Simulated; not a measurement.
## Short convergence ladders for CaO (I4mm, 2 atoms in the cell)

```
CaO
1.0
    0.00000     2.41222     2.41222
    2.41222     0.00000     2.41222
    2.41222     2.41222     0.00000
Ca O
1 1
Cartesian
  0.00000   0.00000   0.05000
  2.41222   2.41222   2.41222
```

Base method: PBE (plane waves, PAW).

Base settings: basis.ecutwfc = 420 eV; kpoints.mp_grid.grid = 9 9 9; hamiltonian.xc = pbe; hamiltonian.pseudopotentials = {kind: paw} (the program's default PAW files); scf.occupations.method = fermi_dirac; scf.occupations.width = 0.02 eV.

The count of work is k-points × plane waves × bands × iterations; it is no time. 

**The cutoff for other potential files**

Level: DFT, PBE, plane waves, harder PAW files (source: dft).

In this ladder: hamiltonian.pseudopotentials = {kind: paw, source: dft}.

The second cell is the first with its lattice scaled by 0.98.

The mesh stays at the base's, so the ladder's end is converged at best in this setting alone.

The first pressure column holds the program's estimate of the finite-basis (Pulay) stress, which hides part of the cutoff error; the other is without it.

Only quantities that move along the ladder and can be compared are tabulated.

| basis.ecutwfc | free energy less the last step's (meV/atom) | energy of the compressed cell less the first (meV/atom) | pressure (GPa) | pressure without the Pulay estimate (GPa) | gap on the mesh (eV) | count of work / last |
|---|---|---|---|---|---|---|
| 420 eV | 952.49 | 26.98 | 0.73 | -40.25 | 3.673 | 0.11 |
| 510 eV | 266.89 | 21.61 | 0.77 | -14.66 | 3.703 | 0.14 |
| 650 eV | 27.73 | 20.86 | 0.54 | -1.94 | 3.720 | 0.21 |
| 790 eV | 1.56 | 20.76 | 0.51 | 0.31 | 3.720 | 0.28 |
| 930 eV | 0.29 | 20.76 | 0.51 | 0.51 | 3.720 | 0.36 |
| 1115 eV | 0.19 | 20.75 | 0.51 | 0.51 | 3.720 | 0.48 |
| 1395 eV | 0.11 | 20.75 | 0.51 | 0.51 | 3.720 | 0.65 |
| 1860 eV | 0.00 | 20.75 | 0.51 | 0.51 | 3.720 | 1.0 |

Coarsest basis.ecutwfc that holds the free energy within 2 meV/atom of the last step, with all finer ones: 790 eV, at 0.28 of the last step's count of work; the step before is off by 28 meV/atom.

Coarsest basis.ecutwfc that holds the pressure without the Pulay estimate within 0.1 GPa of the last step, with all finer ones: 930 eV, at 0.36 of the last step's count of work; the step before is off by 0.21 GPa.

Coarsest basis.ecutwfc that holds the gap on the mesh within 0.01 eV of the last step, with all finer ones: 650 eV, at 0.21 of the last step's count of work; the step before is off by 0.017 eV.

The energy difference between the two cells stays within 1 meV/atom of the last step's from 510 eV on, the total only from 930 eV on: much of the error is common to both cells and cancels.

At the lowest cutoff the pressure without the Pulay estimate lies 40.8 GPa under the last step's, the usual sign of Pulay stress in an incomplete plane-wave basis.

**The density cutoff**

The second cell is the first with its lattice scaled by 0.98.

The mesh stays at the base's, so the ladder's end is converged at best in this setting alone.

Only quantities that move along the ladder and can be compared are tabulated.

```tsv
basis.ecutrho_ratio	free energy less the last step's (meV/atom)	energy of the compressed cell less the first (meV/atom)	pressure (GPa)
2	-4.96	23.15	1.09
3	0.12	20.81	0.51
4	0.00	20.87	0.52
5	0.00	20.87	0.52
6	0.00	20.87	0.52
8	0.00	20.87	0.52
10	0.00	20.87	0.52
12	0.00	20.87	0.52
16	0.00	20.87	0.52
```

Coarsest basis.ecutrho_ratio that holds the free energy within 0.5 meV/atom of the last step, with all finer ones: 3; the step before is off by 5.0 meV/atom.

Coarsest basis.ecutrho_ratio that holds the energy of the compressed cell less the first within 2 meV/atom of the last step, with all finer ones: 3; the step before is off by 2.3 meV/atom.

Coarsest basis.ecutrho_ratio that holds the pressure within 0.5 GPa of the last step, with all finer ones: 3; the step before is off by 0.56 GPa.

**The relaxed cell against the cutoff**

On CaO (Fm-3m, 2 atoms in the cell): atoms on their sites.

In this ladder: relax = cell and atoms.

The mesh stays at the base's, so the ladder's end is converged at best in this setting alone.

Only quantities that move along the ladder and can be compared are tabulated.

| basis.ecutwfc | relaxed volume (Å³/atom) | relaxation steps |
|---|---|---|
| 250 eV | 14.482 | 15 |
| 295 eV | 14.074 | 8 |
| 355 eV | 14.089 | 6 |
| 420 eV | 14.090 | 4 |
| 505 eV | 14.094 | 4 |
| 630 eV | 14.093 | 4 |
| 840 eV | 14.093 | 4 |

Coarsest basis.ecutwfc that holds the relaxed volume within 0.028 Å³/atom of the last step, with all finer ones: 295 eV; the step before is off by 0.39 Å³/atom.

At the lowest cutoff the cell relaxes to a volume 2.8 % larger than at the highest. The program relaxes on a stress corrected for the finite basis.

On the base run: the starting cell has typed, rounded lattice constants, without a prior relaxation at this level. Its lattice was rescaled by up to half a per cent. One atom was moved a little off its site on purpose.

Left out of this page: 1 run of the series failed or unconverged.

Keys are those of the program.
